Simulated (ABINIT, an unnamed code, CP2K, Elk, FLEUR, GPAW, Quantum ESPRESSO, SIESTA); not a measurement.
## Code comparison for RbCl (Fm-3m, 2 atoms in the cell)

Self-consistent single point, at a second geometry (lattice scaled by 0.98). First geometry:

```
RbCl
1.0
    0.00000     3.29000     3.29000
    3.29000     0.00000     3.29000
    3.29000     3.29000     0.00000
Rb Cl
1 1
Cartesian
  0.00000   0.00000   0.00000
  3.29000   3.29000   3.29000
```

Shared settings, as the unnamed code writes them: kpoints.mp_grid.grid = 9 9 9; scf.occupations.method = fermi_dirac; scf.occupations.width = 0.0037 Ry. Potentials and cutoffs stand in the table.

| code | model | ΔF from the first geometry (meV/atom) | pressure (GPa) | gap on the mesh (eV) | cutoff |
|---|---|---|---|---|---|
| CP2K | PBE, GPW, DZVP-MOLOPT-PBE-GTH basis, GTH-PBE potentials (POTENTIAL_UZH) | 24.1 | 2.59 | 5.157 | grid 500 Ry |
| FLEUR | PBE, all-electron FLAPW (FLEUR), scalar-relativistic valence | 20.3 | – | 5.347 | Kmax 3.8 1/bohr |
| GPAW | PBE, GPAW PAW datasets PBE (gpaw-data 1.0.1) | 19.9 | 2.14 | 5.203 | 600 eV |
| Elk | PBE, all-electron FP-LAPW, Elk's shipped species files, APW+lo basis with extra local orbitals | 20.4 | – | 5.187 | rgkmax 7.5 |
| Quantum ESPRESSO | PBE, PseudoDojo standard norm-conserving (PBE) pseudopotentials | 19.1 | 2.13 | 5.205 | 60 Ry |
| unnamed code | PBE, default PAW files | 19.3 | 2.16 | 5.204 | 30.9 Ry |
| ABINIT | PBE, PAW (JTH v2.0 PBE PAW) | 21.2 | 2.34 | 5.189 | 52 Ry |
| SIESTA | GGA PBE, numerical atomic orbitals DZP, PseudoDojo PBE standard norm-conserving potentials (rewritten from UPF to PSML) | 25.0 | 2.78 | 5.031 | grid 350 Ry |

A dash marks a value that a program does not give, or that is left out as unsure.

Gaps are read on the mesh.

The spread over the programs that give each value: ΔF from the first geometry within 5.9 meV/atom; pressure within 0.65 GPa; gap on the mesh within 0.316 eV.

CP2K and SIESTA use small atom-centred bases, whose incompleteness enters pressures, forces and empty levels differently from a plane-wave cutoff. FLEUR and Elk treat all electrons, but the usual bases taken here (sphere radii, linearisation, local orbitals, empty states) were not tested for convergence, so the values are no reference for the others. The unnamed code's pressure is given at a fixed set of plane waves, as the other plane-wave codes print theirs. In the gap, FLEUR (by 0.144) and SIESTA (by 0.173) lie more than 0.12 eV from the median of the plane-wave programs.

The starting cell has typed, rounded lattice constants, without a prior relaxation at this level. For this run, on top of that: lattice scaled by 0.98.

Keys are those of the unnamed code.
